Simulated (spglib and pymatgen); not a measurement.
# GaH$_{3}$O$_{3}$: a form to analyse

A powder of GaH3O3 is trigonal.

Simulated powder pattern, Cu Kα, λ = 1.54184 Å (kinematic, ideal powder, no thermal factors, no anomalous dispersion; the 18 strongest lines at most, above 1 %, up to 2θ = 90°):

```tsv
2θ (°)	I/Imax (%)
23.93	100
33.95	24
34.25	22
38.17	6.7
38.37	5.1
41.96	12
42.47	4.0
48.99	18
55.03	23
55.44	23
60.75	7.9
60.94	16
61.52	7.8
76.57	6.0
76.92	4.1
81.67	4.9
82.19	4.8
86.80	5.6
```

Q: Index the lines and give the lattice centring and cell parameters.

A: Centring R, a = b = 10.563 Å, c = 6.386 Å, α = β = 90.00°, γ = 120.00°. Lines: 23.93° (0 2 -2 1), 33.95° (2 2 -4 0), 34.25° (2 0 -2 2), 38.17° (1 3 -4 1)+(4 -3 -1 1), 38.37° (3 -2 -1 2)+(1 2 -3 2), 41.96° (4 0 -4 1), 42.47° (0003), 48.99° (0 4 -4 2), 55.03° (6 -4 -2 1)+(2 4 -6 1), 55.44° (2 2 -4 3)+(4 -2 -2 3), 60.75° (6 0 -6 0), 60.94° (6 -2 -4 2)+(4 2 -6 2), 61.52° (0 2 -2 4), 76.57° (6 2 -8 1)+(8 -2 -6 1), 76.92° (6 0 -6 3)+(0 6 -6 3), 81.67° (8 -6 -2 2)+(2 6 -8 2), 82.19° (2 4 -6 4)+(6 -4 -2 4), 86.80° (8 -4 -4 3)+(4 4 -8 3). The structure behind the pattern has space group R-3, hexagonal axes (No. 148); the lines alone need not fix it.

The structure is the DFT-relaxed one (GGA, GGA+U or r2SCAN) of Materials Project entry mp-626729. By spglib and pymatgen, symprec 0.01 Å.
